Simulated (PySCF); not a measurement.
Gas-phase reaction: 3 GeH2Cl2 ⇌ 2 GeH3 + GeCl3 + 3 Cl

Computed with PySCF (xtb for GFN2) and rigid-rotor harmonic-oscillator thermochemistry at 1 bar. † marks an energy on the PBE0/def2-TZVP geometry and frequencies; other levels use their own. MP2 and CCSD(T) freeze the core. 6-31G* has spherical d functions here. Open shells (unrestricted): GeH3 (multiplicity 2), GeCl3 (multiplicity 2), Cl (multiplicity 2, electronic degeneracy 6); the rest are closed-shell singlets. GFN2 has no spin-polarisation term. Spin-orbit splitting is ignored; it lowers the true energy and changes the entropy of Cl. B3LYP is the form with VWN-RPA correlation. Ge: all electrons, no relativistic terms. GeH3, GeCl3: computed as isolated molecules; such fragments, hydroxides, amides, oligomers or adducts are transient or little studied in the gas. MP2 isn't extrapolated to the basis-set limit; its ΔH°(298 K) is 1153.4 kJ in def2-SVP and 1251.7 kJ in def2-TZVPP. CCSD(T) isn't extrapolated to the basis-set limit. The harmonic model lacks anharmonicity and excited electronic states, which grow with temperature; levels with a mode under 35 cm⁻¹ are left out.

| level | ΔE electronic, kJ | ΔH°(298 K), kJ | ΔS°(298 K), J/K | ΔG°(2000 K), kJ |
|---|---|---|---|---|
| B3LYP/6-31G* | 1125 | 1107 | 397 | 311 |
| B3LYP/def2-TZVP† | 1154 | 1136 | 398 | 339 |
| CCSD(T)/def2-SVP† | 1124 | 1107 | 398 | 309 |
| GFN2-xTB | 1268 | 1252 | 398 | 461 |
| HF/6-31G* | 883 | 862 | 398 | 61 |
| M06-2X/def2-TZVP† | 1228 | 1210 | 398 | 413 |
| MP2/def2-SVP† | 1171 | 1153 | 398 | 356 |
| PBE/def2-SVP | 1203 | 1186 | 398 | 389 |
| PBE/def2-TZVP† | 1209 | 1191 | 398 | 394 |
| LDA/def2-TZVP† | 1385 | 1367 | 398 | 570 |
| ωB97M-V/def2-TZVP† | 1235 | 1217 | 398 | 420 |
ΔH° is lowest at HF/6-31G* and highest at LDA/def2-TZVP†. No reference value is set beside these.
